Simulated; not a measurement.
Input for the program: U-CCSD(T)/cc-pVDZ on C2H2 (SMILES [C]=C), a point of a bond scan (R = 1.305 Å).

Input for the program:
```yaml
crystal:
  periodic: [false, false, false]
  atoms:
    - {symbol: C, position_ang: [-0.43460283, 0.06538918, 0.17880893]}
    - {symbol: C, position_ang: [0.74775427, -0.11250512, -0.30764904]}
    - {symbol: H, position_ang: [-0.63492038, 0.93831033, 1.12777001]}
    - {symbol: H, position_ang: [-1.27737453, -0.51012788, -0.19656920]}
basis:
  gaussian:
    orbitals: cc-pVDZ
correlation: {method: ccsd_t, electrons: outside_noble_gas}
scf: {omitted_lower_state_checks: [cluster_reference]}
magnetization: {spin_polarized: true, initial_magnetization: 0}
```

Problem. Predict the final total energy.

Solution. -77.0247 hartree (reference determinant -76.7508, T1 diagnostic 0.055). Its determinant has ⟨S²⟩ = 0.16, a mixture of spin states.
